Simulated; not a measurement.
DFT, PBE, plane waves, the program's default PAW files: HgBr, atoms displaced (from the phase in space group 139, mp-23177), 4 atoms. Basis and mesh were picked for this test and aren't claimed converged.

```
Item                                                             Result
------------------------------  ---------------------------------------
cell                            6.56, 6.56, 6.56 Å; 137.6, 137.6, 61.4°
distance to the nearest atom                             2.52 to 2.63 Å
task                                                                 md
k mesh                                                            4×4×4
hamiltonian.xc                                                      pbe
kind of files                                                       paw
scf.occupations.method                                      fermi_dirac
scf.occupations.width                                           0.05 eV
output.forces                                                      true
md.timestep                                                        1 fs
md.n_steps                                                           12
md.ensemble                                                         nve
md.temperature                                                    300 K
md.initial_velocities                                 maxwell_boltzmann
md.seed                                                               7
binding of workers (--pin)                                          off
k-point pools (--kpoint-pools)                                        1
memory maximum (--max-ram)                                         8GiB
accuracy                                               medium (default)
basis.precision                                          auto (default)
basis.xc_grid                                               2 (default)
scf.mixing.preconditioner                                auto (default)
scf.convergence.dr2_threshold                           4e-09 (default)
scf.lower_state_search                                  light (default)
k-points after symmetry                                              36
bands at the start                                                   33
electrons                                                            54
plane waves at Γ                                                   2467
cutoff (eV)                                                         420
FFT grid                                                       45×45×45
symmetry operations                                                   1
```

One run each.

All on 4 threads. Base settings, kept where nothing else is said: scf.eigensolver.kind = auto (default), scf.mixing.algorithm = auto (default) (md.density_extrapolation not set). The settings tried:
- the base settings
- md.density_extrapolation = second_order
- scf.eigensolver.kind = davidson
- scf.mixing.algorithm = anderson
- md.density_extrapolation = none
- scf.mixing.algorithm = broyden
- md.density_extrapolation = transplant

### Question
Predict which of these converge in the fewest SCF iterations (all cycles of the run, searches included).

### Answer
Fewest SCF iterations (all cycles of the run, searches included): md.density_extrapolation = second_order (34). Most among those that reach the base run's result: md.density_extrapolation = none (90). All converged.

```tsv
setting	SCF iterations (all cycles of the run, searches included)	applications of H to a band	end
md.density_extrapolation = second_order	34	141057	converged
md.density_extrapolation = transplant	48	177949	converged
the base settings	49	152691	converged
scf.eigensolver.kind = davidson	49	193798	converged
scf.mixing.algorithm = broyden	51	155901	converged
scf.mixing.algorithm = anderson	51	156847	converged
md.density_extrapolation = none	90	261490	converged
```

An iteration's cost differs between solvers, so these counts don't give the time.

Keys are those of the program.
